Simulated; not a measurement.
Consider SnSe2/SnSe2 (1T bilayer).

The cell holds 6 atoms: 2 Sn and 4 Se. Its edges and angles: a = 3.824 Å, b = 3.824 Å, c = 43.500 Å, α = 90.0°, β = 90.0°, γ = 120.0°. Regions: layer 1 (SnSe2), 3 atoms (1 Sn and 2 Se); layer 2 (SnSe2), 3 atoms (1 Sn and 2 Se). Vacuum lies along c.

```xyz
6
Lattice="3.8236 0.0000 0.0000 -1.9118 3.3113 0.0000 0.0000 0.0000 43.5000" Properties=species:S:1:pos:R:3
Sn    0.0000    0.0000   18.2840
Se    0.0000    2.2076   19.8839
Se    1.9118    1.1038   16.6842
Sn    0.0000    0.0000   25.2160
Se    1.9118    1.1038   26.8158
Se    0.0000    2.2076   23.6161
```

The structure was relaxed with PBE-D3(BJ). In the band run's own cell and settings the largest force is 0.09 eV/Å. The runs that relaxed it are not among those shown.

Gaps computed with an electronic-structure code without a self-energy: PBE 0.63 eV and HSE06 1.25 eV.

What gap should G0W0 on PBE give (6×6×1 mesh, 812 empty bands, screening to 75 eV, PAW set soft_1 files)?

About 1.39 eV: on its mesh the run moves the gap from 0.64 eV by +0.76 eV, and the mesh misses the edges by 0.01 eV. Among the scalar-relativistic levels given, HSE06 is nearest (−0.14 eV). Bands and cutoff are finite, so the gap is not at the basis limit. The miss can reach some tenths of an eV and take either sign; the mesh is an error of its own. The mesh in the plane is coarse for a sheet; gap and any exciton binding can still move on denser ones. The many-body steps are scalar-relativistic: spin-orbit coupling is not in them.

Measured cost of this study's runs, whether or not they are used above (SnSe2, 6 atoms, k-mesh 6×6×1, cutoff 420 eV), all on 4 threads of AMD EPYC 9R14 (Zen 4), shared host:

| run | level | empty bands | screening cutoff | frequencies | wall time |
| --- | --- | --- | --- | --- | --- |
| SCF and bands | PBE | – | – | – | 9.6 s |
| G0W0 | PBE | 812 | 75 eV | contour deformation | 18 min |
| SCF and bands | HSE06 | – | – | – | 2.8 min |

[Paths, hosts, dates, memory and timing lines, banners, echoed tables and standing remarks are left out of the program output.]

[Logs are printed without paths, hosts, clocks, repeated set-up lines and the standing remarks that a program may print on its own settings, such as how far it seeks lower states.]

[Runs of the session that timed out or met a known fault of the program may be left out.]

[Cells called generated may have been cut or substituted from an entry of the Crystallography Open Database or the Materials Project.]

[Hosts, paths, dates, database ids (printed as entryN), source tags and the programs' standing remarks are cut or masked in the printed files.]
